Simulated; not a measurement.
Relaxation of Al2(mu-OMe)2H4 (intended: bonds 4 Al–H, 4 Al–O, 6 C–H, 2 C–O; torsions set: Al1-O3-C4-H5 = 90 deg, Al1-O10-C11-H12 = 90 deg). Method: PBE0/def2-TZVP, restricted.

Input for the program:
```yaml
crystal:
  periodic: [false, false, false]
  atoms:
    - { symbol: Al, position_ang: [1.376, -0.2135, -0.0169] }
    - { symbol: Al, position_ang: [-1.341, 0.2117, -0.0557] }
    - { symbol: O, position_ang: [0.2038, 1.2017, 0.0428] }
    - { symbol: C, position_ang: [0.4227, 2.5936, 0.2012] }
    - { symbol: H, position_ang: [0.5532, 3.0562, -0.7792] }
    - { symbol: H, position_ang: [-0.4303, 3.054, 0.7017] }
    - { symbol: H, position_ang: [1.3194, 2.7577, 0.8013] }
    - { symbol: H, position_ang: [2.1028, -0.3368, 1.338] }
    - { symbol: H, position_ang: [2.0716, -0.3023, -1.3929] }
    - { symbol: O, position_ang: [-0.1717, -1.2035, -0.0528] }
    - { symbol: C, position_ang: [-0.4455, -2.5927, -0.1395] }
    - { symbol: H, position_ang: [-0.4956, -3.0148, 0.8671] }
    - { symbol: H, position_ang: [-1.3977, -2.7524, -0.6449] }
    - { symbol: H, position_ang: [0.343, -3.0944, -0.7002] }
    - { symbol: H, position_ang: [-2.1122, 0.2956, 1.2789] }
    - { symbol: H, position_ang: [-1.9989, 0.34, -1.4486] }
basis:
  gaussian: { orbitals: def2-TZVP }
hamiltonian:
  xc: pbe0
magnetization:
  spin_polarized: false
relax:
  f_tol: 0.004
  max_steps: 150
  escape_saddle: false
```

Output:

```
[...]
these checks for a lower state are left out or cut short: starts, cluster_reference, orbital_swaps, neighbouring_geometries, increment
integrals: 0.24 GiB planned
1660 factors; their error is unknown
mean field: 1.90 GiB planned
mean field -19518.05074429 eV, -717.2751350428 hartree, gradient 7.2e-6 eV, S^2 0.000000; 0 other end points of the search recorded, 0 dependent functions left out
the calculation of the forces begins
reference -19518.05078945 eV, -717.2751367023 hartree; 32, 32 occupied and 226, 226 virtual orbitals, 1660 factors
relax step   3: F+E_penalty+E_count = -19518.05074429 eV  Δ(F+E_penalty+E_count) = -5.573e-3 eV  max|allowed force component| = 5.115e-2 eV/Å  Δτ_max = 0.0346 Å  (30 SCF iters, accepted)
these checks for a lower state are left out or cut short: starts, cluster_reference, orbital_swaps, neighbouring_geometries, increment
integrals: 0.24 GiB planned
1660 factors; their error is unknown
mean field: 1.90 GiB planned
mean field evaluation 32: about -19518.0307 eV, gradient 9.0e-2 eV
mean field -19518.05439508 eV, -717.2752692069 hartree, gradient 5.1e-6 eV, S^2 0.000000; 0 other end points of the search recorded, 0 dependent functions left out
the calculation of the forces begins
reference -19518.05443997 eV, -717.2752708565 hartree; 32, 32 occupied and 226, 226 virtual orbitals, 1660 factors
relax step   4: F+E_penalty+E_count = -19518.05439508 eV  Δ(F+E_penalty+E_count) = -3.651e-3 eV  max|allowed force component| = 6.835e-2 eV/Å  Δτ_max = 0.1025 Å  (30 SCF iters, accepted)
these checks for a lower state are left out or cut short: starts, cluster_reference, orbital_swaps, neighbouring_geometries, increment
integrals: 0.24 GiB planned
1660 factors; their error is unknown
mean field: 1.90 GiB planned
mean field -19518.05619439 eV, -717.2753353301 hartree, gradient 1.0e-5 eV, S^2 0.000000; 0 other end points of the search recorded, 0 dependent functions left out
the calculation of the forces begins
reference -19518.05623905 eV, -717.2753369714 hartree; 32, 32 occupied and 226, 226 virtual orbitals, 1660 factors
relax step   5: F+E_penalty+E_count = -19518.05619439 eV  Δ(F+E_penalty+E_count) = -1.799e-3 eV  max|allowed force component| = 6.221e-2 eV/Å  Δτ_max = 0.0708 Å  (29 SCF iters, accepted)
these checks for a lower state are left out or cut short: starts, cluster_reference, orbital_swaps, neighbouring_geometries, increment
integrals: 0.24 GiB planned
1660 factors; their error is unknown
mean field: 1.90 GiB planned
mean field -19518.05814677 eV, -717.2754070789 hartree, gradient 7.3e-6 eV, S^2 0.000000; 0 other end points of the search recorded, 0 dependent functions left out
the calculation of the forces begins
reference -19518.05819107 eV, -717.2754087069 hartree; 32, 32 occupied and 226, 226 virtual orbitals, 1660 factors
relax step   6: F+E_penalty+E_count = -19518.05814677 eV  Δ(F+E_penalty+E_count) = -1.952e-3 eV  max|allowed force component| = 7.349e-2 eV/Å  Δτ_max = 0.0805 Å  (29 SCF iters, accepted)
these checks for a lower state are left out or cut short: starts, cluster_reference, orbital_swaps, neighbouring_geometries, increment
integrals: 0.24 GiB planned
1660 factors; their error is unknown
mean field: 1.90 GiB planned
mean field -19518.06041877 eV, -717.2754905731 hartree, gradient 1.0e-5 eV, S^2 0.000000; 0 other end points of the search recorded, 0 dependent functions left out
the calculation of the forces begins
reference -19518.06046284 eV, -717.2754921929 hartree; 32, 32 occupied and 226, 226 virtual orbitals, 1660 factors
relax step   7: F+E_penalty+E_count = -19518.06041877 eV  Δ(F+E_penalty+E_count) = -2.272e-3 eV  max|allowed force component| = 9.440e-2 eV/Å  Δτ_max = 0.0415 Å  (29 SCF iters, accepted)
these checks for a lower state are left out or cut short: starts, cluster_reference, orbital_swaps, neighbouring_geometries, increment
integrals: 0.24 GiB planned
1660 factors; their error is unknown
mean field: 1.90 GiB planned
mean field evaluation 64: about -19518.0627 eV, gradient 1.9e-5 eV
mean field -19518.06270550 eV, -717.2755746092 hartree, gradient 1.9e-5 eV, S^2 0.000000; 0 other end points of the search recorded, 0 dependent functions left out
the calculation of the forces begins
reference -19518.06274937 eV, -717.2755762214 hartree; 32, 32 occupied and 226, 226 virtual orbitals, 1660 factors
relax step   8: F+E_penalty+E_count = -19518.06270550 eV  Δ(F+E_penalty+E_count) = -2.287e-3 eV  max|allowed force component| = 1.154e-1 eV/Å  Δτ_max = 0.0625 Å  (29 SCF iters, accepted)
these checks for a lower state are left out or cut short: starts, cluster_reference, orbital_swaps, neighbouring_geometries, increment
integrals: 0.24 GiB planned
1660 factors; their error is unknown
mean field: 1.90 GiB planned
mean field -19518.06359180 eV, -717.2756071798 hartree, gradient 8.5e-6 eV, S^2 0.000000; 0 other end points of the search recorded, 0 dependent functions left out
the calculation of the forces begins
reference -19518.06363562 eV, -717.2756087902 hartree; 32, 32 occupied and 226, 226 virtual orbitals, 1660 factors
relax step   9: F+E_penalty+E_count = -19518.06359180 eV  Δ(F+E_penalty+E_count) = -8.863e-4 eV  max|allowed force component| = 4.283e-3 eV/Å  Δτ_max = 0.0148 Å  (30 SCF iters, accepted)
these checks for a lower state are left out or cut short: starts, cluster_reference, orbital_swaps, neighbouring_geometries, increment
integrals: 0.24 GiB planned
1660 factors; their error is unknown
mean field: 1.90 GiB planned
mean field -19518.06362537 eV, -717.2756084137 hartree, gradient 8.2e-6 eV, S^2 0.000000; 0 other end points of the search recorded, 0 dependent functions left out
the calculation of the forces begins
reference -19518.06366917 eV, -717.2756100233 hartree; 32, 32 occupied and 226, 226 virtual orbitals, 1660 factors
relax step  10: F+E_penalty+E_count = -19518.06362537 eV  Δ(F+E_penalty+E_count) = -3.358e-5 eV  max|allowed force component| = 1.870e-3 eV/Å  Δτ_max = 0.0073 Å  (31 SCF iters, accepted)
these checks for a lower state are left out or cut short: starts, cluster_reference, orbital_swaps, neighbouring_geometries, increment
integrals: 0.24 GiB planned
1660 factors; their error is unknown
mean field: 1.90 GiB planned
mean field -19518.06364087 eV, -717.2756089831 hartree, gradient 8.2e-6 eV, S^2 0.000000; 0 other end points of the search recorded, 0 dependent functions left out
the calculation of the forces begins
reference -19518.06368464 eV, -717.2756105917 hartree; 32, 32 occupied and 226, 226 virtual orbitals, 1660 factors
relax step  11: F+E_penalty+E_count = -19518.06364087 eV  Δ(F+E_penalty+E_count) = -1.549e-5 eV  max|allowed force component| = 2.606e-3 eV/Å  Δτ_max = 0.0117 Å  (30 SCF iters, accepted)
integrals: 0.24 GiB planned
1660 factors; their error is unknown
mean field: 1.90 GiB planned
mean field evaluation 96: about -19518.0636 eV, gradient 4.3e-2 eV
mean field -19518.06364087 eV, -717.2756089831 hartree, gradient 5.5e-5 eV, S^2 0.000000; 1 other end points of the search recorded, 0 dependent functions left out
the calculation of the forces begins
reference -19518.06368464 eV, -717.2756105917 hartree; 32, 32 occupied and 226, 226 virtual orbitals, 1660 factors
Total energy: -19518.06368464 eV, -717.2756105917 hartree
Atom 0 at     1.381903    -0.229368     0.018904 Å, force     0.000112     0.002129    -0.001111 eV/Å
Atom 1 at    -1.382095     0.229461    -0.019141 Å, force    -0.000643    -0.000352    -0.001086 eV/Å
Atom 2 at     0.197397     1.179617    -0.130380 Å, force     0.000139    -0.002606     0.000855 eV/Å
Atom 3 at     0.419386     2.542345     0.191124 Å, force     0.000133    -0.002213    -0.000123 eV/Å
Atom 4 at     0.539723     3.125220    -0.724429 Å, force    -0.000066     0.001075     0.000086 eV/Å
Atom 5 at    -0.426893     2.935153     0.759533 Å, force     0.000091     0.000824     0.000119 eV/Å
Atom 6 at     1.319896     2.640652     0.801938 Å, force     0.000100     0.000991    -0.000325 eV/Å
Atom 7 at     2.177571    -0.085262     1.386487 Å, force    -0.000462     0.000154     0.001939 eV/Å
Atom 8 at     2.124662    -0.628729    -1.327547 Å, force     0.000074    -0.000054    -0.001901 eV/Å
Atom 9 at    -0.197592    -1.179264     0.129697 Å, force     0.000151    -0.000099     0.001292 eV/Å
Atom 10 at    -0.419044    -2.542273    -0.190873 Å, force    -0.001002     0.001164    -0.000652 eV/Å
Atom 11 at    -0.512979    -3.128922     0.725377 Å, force    -0.000227    -0.000829    -0.000592 eV/Å
Atom 12 at    -1.334053    -2.644208    -0.779093 Å, force     0.000695    -0.000382     0.000603 eV/Å
Atom 13 at     0.415011    -2.927856    -0.781949 Å, force     0.000179    -0.000785     0.000799 eV/Å
Atom 14 at    -2.125259     0.628549     1.327188 Å, force     0.000638     0.000340     0.001801 eV/Å
Atom 15 at    -2.178034     0.084984    -1.386538 Å, force     0.000087     0.000640    -0.001707 eV/Å
Dipole moment:     0.000381    -0.000030     0.000331 e Å
```

Vibrations at the relaxed geometry, end of the output:

```
Atom 9 at    -0.197593    -1.179264     0.129697 Å, force     0.000142    -0.000083     0.001358 eV/Å
Atom 10 at    -0.419044    -2.542273    -0.190873 Å, force    -0.000993     0.001180    -0.000680 eV/Å
Atom 11 at    -0.512979    -3.128922     0.725377 Å, force    -0.000220    -0.000837    -0.000600 eV/Å
Atom 12 at    -1.334053    -2.644208    -0.779093 Å, force     0.000694    -0.000383     0.000603 eV/Å
Atom 13 at     0.415011    -2.927856    -0.781949 Å, force     0.000181    -0.000790     0.000800 eV/Å
Atom 14 at    -2.125259     0.628549     1.327189 Å, force     0.000680     0.000342     0.001802 eV/Å
Atom 15 at    -2.178034     0.084984    -1.386538 Å, force     0.000108     0.000631    -0.001713 eV/Å
Dipole moment:     0.000381    -0.000030     0.000330 e Å
Vibrations: 64.05 70.25 72.10 105.22 142.89 163.22 206.05 337.01 403.38 444.79 446.27 473.50 508.09 520.32 587.78 632.51 683.35 734.92 771.70 793.06 1110.43 1156.56 1187.85 1188.16 1214.72 1215.58 1483.71 1485.32 1498.61 1499.05 1500.24 1500.28 1904.63 1908.07 1909.06 1918.29 3041.72 3042.55 3122.71 3122.88 3125.24 3125.38 cm⁻¹, zero-point energy 3.125734 eV
```

Outcome: the intended bonds are there; minimum. Bonds are judged by distance (1.2 times the sum of covalent radii, 1.32 for bridging hydrogen, 1.5 where pieces are held stiffly; atoms across a flat four-ring of two O, N, S or halogen bridges, and doubly bridged s-block atoms, are not joined).
